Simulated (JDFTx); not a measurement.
An input for JDFTx (a modified build) (Co(110), linear PCM (GLSSA13), water, 1 M NaF; bohr, hartree) and the course of its log:

```
lattice \
  6.6391936909 0.0000000000 0.0000000000 \
  0.0000000000 4.6946188891 0.0000000000 \
  0.0000000000 0.0000000000 32.1253441186
coords-type Lattice
ion Co 0.0000000000 0.0000000000 -0.1461344310 0
ion Co 0.5000000000 0.5000000000 -0.0730672150 0
ion Co 0.0000000000 0.0000000000 0.0000000000 0
ion Co 0.5000000000 0.5000000000 0.0730672150 0
ion Co 0.0000000000 0.0000000000 0.1461344310 0
ion-species pseudo/co_pbe_v1.2.upf
elec-cutoff 20 100
elec-ex-corr gga-PBE
coulomb-interaction Slab 001
coulomb-truncation-embed 0 0 0
kpoint-folding 8 10 1
elec-smearing Fermi 0.004
elec-n-bands 58
spintype z-spin
elec-initial-magnetization 8.5 no
initial-magnetic-moments Co 1.7 1.7 1.7 1.7 1.7
electronic-scf nIterations 100 energyDiffThreshold 1e-08 mixFraction 0.3
fluid LinearPCM
pcm-variant GLSSA13
fluid-solvent H2O
fluid-cation Na+ 1
fluid-anion F- 1
fluid-minimize nIterations 400 knormThreshold 1e-11
wavefunction read vac.wfns
elec-initial-eigenvals vac.eigenvals
dump-name f0.$VAR
dump End State Ecomponents EigStats BandEigs Forces ElecDensity IonicPositions Fillings Kpoints Dtot FluidDebug BoundCharge FluidDensity
```

```
[one cycle in 5 is shown, and the last three; fluid-solver lines are left out]
	FillingsUpdate:  mu: -0.150776192  nElectrons: 85.000000  magneticMoment: [ Abs: 9.79865  Tot: +9.00701 ]
SCF: Cycle:  0   F: -743.401328670330258   dF: +2.724e-04   |Residual|: 1.040e-02   |deigs|: 1.371e-04
	FillingsUpdate:  mu: -0.149441624  nElectrons: 85.000000  magneticMoment: [ Abs: 9.80095  Tot: +9.00734 ]
SCF: Cycle:  5   F: -743.401642231453707   dF: -6.199e-06   |Residual|: 1.781e-03   |deigs|: 2.722e-04
	FillingsUpdate:  mu: -0.148373445  nElectrons: 85.000000  magneticMoment: [ Abs: 9.80118  Tot: +9.00853 ]
SCF: Cycle: 10   F: -743.401646776628127   dF: -3.489e-08   |Residual|: 1.248e-04   |deigs|: 1.277e-04
	FillingsUpdate:  mu: -0.148330640  nElectrons: 85.000000  magneticMoment: [ Abs: 9.80130  Tot: +9.00943 ]
SCF: Cycle: 15   F: -743.401646860006167   dF: +6.986e-09   |Residual|: 1.108e-04   |deigs|: 6.757e-05
	FillingsUpdate:  mu: -0.148346683  nElectrons: 85.000000  magneticMoment: [ Abs: 9.80121  Tot: +9.00957 ]
SCF: Cycle: 20   F: -743.401646901973663   dF: -1.447e-08   |Residual|: 5.883e-05   |deigs|: 6.063e-05
	FillingsUpdate:  mu: -0.148329700  nElectrons: 85.000000  magneticMoment: [ Abs: 9.80126  Tot: +9.00959 ]
SCF: Cycle: 25   F: -743.401646912040519   dF: -2.001e-09   |Residual|: 2.335e-05   |deigs|: 2.086e-05
	FillingsUpdate:  mu: -0.148337199  nElectrons: 85.000000  magneticMoment: [ Abs: 9.80125  Tot: +9.00958 ]
SCF: Cycle: 30   F: -743.401646835726865   dF: +4.882e-08   |Residual|: 1.959e-04   |deigs|: 2.339e-05
	FillingsUpdate:  mu: -0.148332047  nElectrons: 85.000000  magneticMoment: [ Abs: 9.80124  Tot: +9.00954 ]
SCF: Cycle: 35   F: -743.401646824276213   dF: +7.759e-08   |Residual|: 2.243e-04   |deigs|: 9.057e-06
	FillingsUpdate:  mu: -0.148311743  nElectrons: 85.000000  magneticMoment: [ Abs: 9.80124  Tot: +9.00954 ]
SCF: Cycle: 40   F: -743.401646883824810   dF: -1.317e-08   |Residual|: 1.310e-04   |deigs|: 2.300e-05
	FillingsUpdate:  mu: -0.148315312  nElectrons: 85.000000  magneticMoment: [ Abs: 9.80124  Tot: +9.00954 ]
SCF: Cycle: 45   F: -743.401646913666013   dF: -2.680e-09   |Residual|: 3.518e-05   |deigs|: 6.556e-06
	FillingsUpdate:  mu: -0.148314807  nElectrons: 85.000000  magneticMoment: [ Abs: 9.80125  Tot: +9.00953 ]
SCF: Cycle: 50   F: -743.401646910905470   dF: +1.517e-09   |Residual|: 4.140e-05   |deigs|: 4.807e-06
	FillingsUpdate:  mu: -0.148314143  nElectrons: 85.000000  magneticMoment: [ Abs: 9.80125  Tot: +9.00953 ]
SCF: Cycle: 55   F: -743.401646904078461   dF: +8.307e-09   |Residual|: 6.655e-05   |deigs|: 5.035e-06
	FillingsUpdate:  mu: -0.148321104  nElectrons: 85.000000  magneticMoment: [ Abs: 9.80125  Tot: +9.00953 ]
SCF: Cycle: 60   F: -743.401646890857933   dF: +7.485e-09   |Residual|: 1.176e-04   |deigs|: 1.687e-05
	FillingsUpdate:  mu: -0.148309503  nElectrons: 85.000000  magneticMoment: [ Abs: 9.80125  Tot: +9.00953 ]
SCF: Cycle: 65   F: -743.401646902007769   dF: +1.175e-08   |Residual|: 7.411e-05   |deigs|: 4.297e-06
	FillingsUpdate:  mu: -0.148308199  nElectrons: 85.000000  magneticMoment: [ Abs: 9.80125  Tot: +9.00953 ]
SCF: Cycle: 70   F: -743.401646862667462   dF: +3.549e-08   |Residual|: 1.416e-04   |deigs|: 1.348e-05
	FillingsUpdate:  mu: -0.148299939  nElectrons: 85.000000  magneticMoment: [ Abs: 9.80125  Tot: +9.00953 ]
SCF: Cycle: 75   F: -743.401646854805904   dF: +4.550e-08   |Residual|: 1.559e-04   |deigs|: 3.056e-05
	FillingsUpdate:  mu: -0.148304476  nElectrons: 85.000000  magneticMoment: [ Abs: 9.80125  Tot: +9.00953 ]
SCF: Cycle: 80   F: -743.401646905909388   dF: -3.430e-08   |Residual|: 6.253e-05   |deigs|: 2.098e-05
	FillingsUpdate:  mu: -0.148310664  nElectrons: 85.000000  magneticMoment: [ Abs: 9.80125  Tot: +9.00953 ]
SCF: Cycle: 85   F: -743.401646883196349   dF: +1.974e-08   |Residual|: 1.106e-04   |deigs|: 1.094e-05
	FillingsUpdate:  mu: -0.148336948  nElectrons: 85.000000  magneticMoment: [ Abs: 9.80125  Tot: +9.00953 ]
SCF: Cycle: 90   F: -743.401646786734887   dF: +1.204e-07   |Residual|: 2.436e-04   |deigs|: 3.063e-05
	FillingsUpdate:  mu: -0.148329809  nElectrons: 85.000000  magneticMoment: [ Abs: 9.80125  Tot: +9.00953 ]
SCF: Cycle: 95   F: -743.401646837233329   dF: +6.442e-08   |Residual|: 1.936e-04   |deigs|: 1.409e-05
	FillingsUpdate:  mu: -0.148318863  nElectrons: 85.000000  magneticMoment: [ Abs: 9.80125  Tot: +9.00953 ]
SCF: Cycle: 97   F: -743.401646910169916   dF: +6.793e-10   |Residual|: 5.972e-05   |deigs|: 4.288e-06
	FillingsUpdate:  mu: -0.148315167  nElectrons: 85.000000  magneticMoment: [ Abs: 9.80125  Tot: +9.00953 ]
SCF: Cycle: 98   F: -743.401646898911281   dF: +1.126e-08   |Residual|: 8.838e-05   |deigs|: 4.214e-06
	FillingsUpdate:  mu: -0.148330072  nElectrons: 85.000000  magneticMoment: [ Abs: 9.80125  Tot: +9.00953 ]
SCF: Cycle: 99   F: -743.401646817477513   dF: +8.143e-08   |Residual|: 2.077e-04   |deigs|: 1.714e-05
SCF: None of the convergence criteria satisfied after 100 iterations.
IonicMinimize: Iter:   0  F: -743.401646817477513  |grad|_K:  0.000e+00
IonicMinimize: Converged (|grad|_K<1.000000e-04).
```

This run gave no converged result. The loop ran out of cycles short of its threshold. It has stalled and not diverged: the last ten energies span 1e-07 Ha, so the total is near its end, but levels, forces and charges aren't shown converged.
